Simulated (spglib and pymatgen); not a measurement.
# Sm₂CdPd₂ in P4/mbm

Space group P4/mbm (No. 127); a = 7.761 Å, b = 7.761 Å, c = 3.808 Å, α = 90.00°, β = 90.00°, γ = 90.00°

| atom | site | symmetry | x | y | z |
|---|---|---|---|---|---|
| Sm | 4h | m.2m | 0.3259 | 0.1741 | 0.5000 |
| Cd | 2a | 4/m.. | 0.0000 | 0.0000 | 0.0000 |
| Pd | 4g | m.2m | 0.1271 | 0.3729 | 0.0000 |

In the conventional cell, repeated periodically, the Cd atom at (0.0000, 0.0000, 0.0000) of the first cell is replaced by Sc; no atom relaxes.

Give the symmetry of the changed crystal and its independent sites.

Tetragonal, point group 4/m (order 8, from 16), Pearson symbol tP10. (No energy is implied.) Sites in one of the equivalent settings:

Space group P4/m (No. 83); a = 7.761 Å, b = 7.761 Å, c = 3.808 Å, α = 90.00°, β = 90.00°, γ = 90.00°

```tsv
atom	site	symmetry	x	y	z
Sm	4k	m..	0.3259	0.1741	0.5000
Sc	1a	4/m..	0.0000	0.0000	0.0000
Cd	1c	4/m..	0.5000	0.5000	0.0000
Pd	4j	m..	0.1271	0.3729	0.0000
```

The structure is the DFT-relaxed one (GGA, GGA+U or r2SCAN) of Materials Project entry mp-12975. (spglib and pymatgen; tolerance 0.01 Å.)
